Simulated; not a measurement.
**Converging the k-point mesh at a smearing width of 0.05 eV: V (Im-3m, 1 atom in the cell)**

```
V
1.0
   -1.50743     1.50743     1.50743
    1.50743    -1.50743     1.50743
    1.50743     1.50743    -1.50743
V
1
Cartesian
  0.00000   0.00000   0.00000
```

Method of the run: PBE (plane waves, PAW).

Base settings: basis.ecutwfc = 30.9 Ry; kpoints.mp_grid.grid = 15 15 15; hamiltonian.xc = pbe; hamiltonian.pseudopotentials = {kind: paw} (the program's default PAW files); scf.occupations.method = gaussian; scf.occupations.width = 0.0073 Ry.

In this ladder: scf.occupations.width = 0.0037 Ry.

The second cell is the first with its lattice scaled by 0.98.

The count of work is k-points × plane waves × bands × iterations; it is no time. 

The starting cell has typed, rounded lattice constants, without a prior relaxation at this level. Its lattice was rescaled by up to half a per cent. Spin polarisation is off. In the base run, with a pressure of about -3 GPa the cell is away from its equilibrium volume at this level. The program's pressure includes its estimate of the finite-basis (Pulay) stress.

| kpoints.mp_grid.grid | free energy less the last step's (meV/atom) | energy of the compressed cell less the first (meV/atom) | pressure (GPa) | count of work / last |
|---|---|---|---|---|
| 5 5 5 | 42.14 | 24.72 | -1.14 | 0.0081 |
| 6 6 6 | 66.82 | 22.39 | -0.69 | 0.013 |
| 8 8 8 | -10.43 | 4.20 | -4.51 | 0.023 |
| 9 9 9 | 8.59 | 5.93 | -3.73 | 0.028 |
| 11 11 11 | 1.32 | 12.31 | -3.13 | 0.045 |
| 14 14 14 | -6.33 | 11.28 | -3.44 | 0.084 |
| 17 17 17 | 1.74 | 12.63 | -2.95 | 0.13 |
| 20 20 20 | -0.63 | 11.85 | -3.18 | 0.21 |
| 25 25 25 | -0.21 | 11.40 | -3.25 | 0.37 |
| 30 30 30 | -0.26 | 11.66 | -3.23 | 0.61 |
| 36 36 36 | 0.00 | 11.65 | -3.20 | 1.0 |

Coarsest kpoints.mp_grid.grid that holds the energy of the compressed cell less the first within 0.5 meV/atom of the last step, with all finer ones: 20 20 20, at 0.21 of the last step's count of work; the step before is off by 0.98 meV/atom.

Coarsest kpoints.mp_grid.grid that holds the free energy within 5 meV/atom of the last step, with all finer ones: 17 17 17, at 0.13 of the last step's count of work; the step before is off by 6.3 meV/atom.

Coarsest kpoints.mp_grid.grid that holds the pressure within 1 GPa of the last step, with all finer ones: 9 9 9, at 0.028 of the last step's count of work; the step before is off by 1.3 GPa.

The energy difference between the two cells stays within 1 meV/atom of the last step's from 11 11 11 on, the total only from 20 20 20 on: much of the error is common to both cells and cancels.

Keys are those of the program.
